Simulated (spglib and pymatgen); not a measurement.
**SrP2H6O9 structure problem**

The cell below is in an arbitrary setting: basis, origin, orientation and order of atoms are not standard.

```
CELL_PARAMETERS angstrom
     -7.36473    -6.57495    -0.80158
      4.28234    -2.91460    11.56391
     -9.02978    -1.18180    -4.47709
ATOMIC_POSITIONS crystal
  H  0.11701 0.19879 0.04567
  H  0.87191 0.69469 0.85987
  H  0.91631 0.19829 0.10007
  H  0.34831 0.71439 0.04937
  H  0.19741 0.39249 0.19017
  H  0.31961 0.20479 0.23217
  H  0.25811 0.91539 0.14767
  H  0.53011 0.97759 0.81227
  H  0.59081 0.50049 0.76977
  H  0.43991 0.17859 0.91057
  H  0.67121 0.69419 0.91427
  H  0.46861 0.68819 0.72777
  O  0.94201 0.21429 0.18747
  O  0.64401 0.40179 0.11307
  O  0.51781 0.18089 0.46147
  O  0.41831 0.66159 0.04377
  O  0.84621 0.67869 0.77247
  O  0.27041 0.71209 0.49847
  O  0.52461 0.82579 0.58487
  O  0.93001 0.39059 0.06347
  O  0.88831 0.14419 0.90377
  O  0.54021 0.07069 0.92207
  O  0.85821 0.50239 0.89647
  O  0.26361 0.06719 0.37507
  O  0.24801 0.82229 0.03787
  O  0.76331 0.31469 0.70247
  O  0.36991 0.23139 0.91617
  O  0.02491 0.57829 0.25747
  O  0.89991 0.74879 0.05617
  O  0.14421 0.49119 0.84687
  P  0.61601 0.48639 0.05937
  P  0.82921 0.66869 0.13947
  P  0.17221 0.40659 0.90057
  P  0.95901 0.22429 0.82047
  Sr 0.93531 0.00669 0.19007
  Sr 0.85291 0.88629 0.76987
```

Task: Find the space group, the conventional cell and the occupied Wyckoff positions.

Result: Triclinic, point group -1, Pearson symbol aP36; the primitive cell holds 36 atoms. Sites, in one of the equivalent choices of origin:

Space group P-1 (No. 2); a = 6.7356 Å, b = 7.3782 Å, c = 8.6730 Å, α = 102.03°, β = 110.01°, γ = 95.93°

| atom | site | symmetry | x | y | z |
|---|---|---|---|---|---|
| Sr | 2i | 1 | 0.3986 | 0.7487 | 0.3089 |
| H | 2i | 1 | 0.2779 | 0.4764 | 0.7443 |
| H | 2i | 1 | 0.2493 | 0.5135 | 0.5675 |
| H | 2i | 1 | 0.8162 | 0.3223 | 0.0806 |
| H | 2i | 1 | 0.8329 | 0.5317 | 0.0628 |
| H | 2i | 1 | 0.0248 | 0.7114 | 0.4637 |
| H | 2i | 1 | 0.7740 | 0.1423 | 0.3905 |
| P | 2i | 1 | 0.2382 | 0.1987 | 0.2386 |
| P | 2i | 1 | 0.1573 | 0.0946 | 0.8724 |
| O | 2i | 1 | 0.9800 | 0.1194 | 0.1753 |
| O | 2i | 1 | 0.2948 | 0.1170 | 0.0723 |
| O | 2i | 1 | 0.2626 | 0.4083 | 0.2765 |
| O | 2i | 1 | 0.3581 | 0.1052 | 0.3708 |
| O | 2i | 1 | 0.0098 | 0.2354 | 0.8561 |
| O | 2i | 1 | 0.3081 | 0.0820 | 0.7797 |
| O | 2i | 1 | 0.2607 | 0.4120 | 0.6271 |
| O | 2i | 1 | 0.7297 | 0.4118 | 0.0360 |
| O | 2i | 1 | 0.1843 | 0.7446 | 0.5124 |

Structure: Materials Project mp-722485, relaxed with DFT. Analysis: spglib and pymatgen, 0.01 Å.
